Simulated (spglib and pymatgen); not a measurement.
Space group P6₃/mcm (No. 193); a = 7.577 Å, b = 7.577 Å, c = 5.302 Å, α = 90.00°, β = 90.00°, γ = 120.00°

| atom | site | symmetry | x | y | z |
|---|---|---|---|---|---|
| Ti | 6g | m2m | 0.2381 | 0.2381 | 0.7500 |
| Ti | 4d | 3.2 | 0.3333 | 0.6667 | 0.0000 |
| Ga | 6g | m2m | 0.3945 | 0.3945 | 0.2500 |

### Question
Expand the sites to the full conventional cell.

### Answer
16 atoms, in fractional coordinates:

```
atom       x       y       z
----  ------  ------  ------
Ti    0.0000  0.2381  0.2500
Ti    0.0000  0.7619  0.7500
Ti    0.2381  0.0000  0.2500
Ti    0.2381  0.2381  0.7500
Ti    0.7619  0.0000  0.7500
Ti    0.7619  0.7619  0.2500
Ti    0.3333  0.6667  0.0000
Ti    0.3333  0.6667  0.5000
Ti    0.6667  0.3333  0.0000
Ti    0.6667  0.3333  0.5000
Ga    0.0000  0.3945  0.7500
Ga    0.0000  0.6055  0.2500
Ga    0.3945  0.0000  0.7500
Ga    0.3945  0.3945  0.2500
Ga    0.6055  0.0000  0.2500
Ga    0.6055  0.6055  0.7500
```

Coordinates from mp-30674 of the Materials Project (computed, not measured). Worked out with spglib and pymatgen to 0.01 Å.
